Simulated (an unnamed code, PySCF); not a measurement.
System: BeF, net charge 1, singlet state. 
Structure (B3LYP-D3(BJ)/def2-TZVP (unnamed code) minimum search):
```
Be
F 1 1.3229
```
Charge +1, spin multiplicity 1.

Total electronic energies in hartree. Cores are frozen in the correlated levels unless marked. Spin-orbit coupling is left out. No relativistic terms. FCI takes restricted orbitals. CBS(X,Y): correlation extrapolated as X^-3; Hartree-Fock from the larger set.

```csv
level,program,energy (Eh)
HF-D3(BJ)/def2-TZVPD,PySCF + dftd3,-113.83643
revPBE-D4/def2-TZVPD,unnamed code + dftd4,-114.28206
M06-L-D4/def2-TZVPD,PySCF + dftd4,-114.31579
B3LYP-D3(BJ)/def2-TZVPD,unnamed code + dftd3,-114.32386
PBE0/def2-QZVPP,unnamed code,-114.20658
r2SCANh-D4/def2-TZVPD,unnamed code + dftd4,…
CAM-B3LYP-D4/def2-TZVPD,unnamed code + dftd4,…
RPA@PBE/def2-TZVPP,unnamed code,…
SCS-MP2/def2-SVP,unnamed code,-113.87265
SCS-MP2/def2-TZVPPD,unnamed code,-114.10040
"CCSD/CBS(def2-TZVPPD,def2-QZVPPD)",unnamed code,-114.1605
CCSD(T)/6-31G*,unnamed code,-113.98814
FCI/STO-3G,unnamed code,-112.29469
FCI/6-31G,unnamed code,-113.89434
"CCSD(T)/CBS(def2-TZVPPD,def2-QZVPPD)",unnamed code,-114.1710
```

What belongs in the gaps?


- r2SCANh-D4/def2-TZVPD, energy (Eh): -114.26155
- CAM-B3LYP-D4/def2-TZVPD, energy (Eh): -114.27956
- RPA@PBE/def2-TZVPP, energy (Eh): -114.22048
